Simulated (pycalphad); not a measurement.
Source of the numbers: pycalphad with the COST 507 light-alloy database (1999); pressure 1 atm. The data set is of 1999 and partly superseded. Amounts are mole fractions of atoms.

Question: Give the equilibrium state of Zn-16.63Sn (wt.%) at 590 K.

Answer: hcp (Zn), fraction 0.829, with 0.31 Sn wt.%; liquid, fraction 0.171, with 70.8 Sn wt.%.

Question: Give the equilibrium state of Zn-16.63Sn (wt.%) at 430 K.

Answer: hcp (Zn), fraction 0.901, with 0.03 Sn wt.%; bct (Sn), fraction 0.099, with 99.74 Sn wt.%.
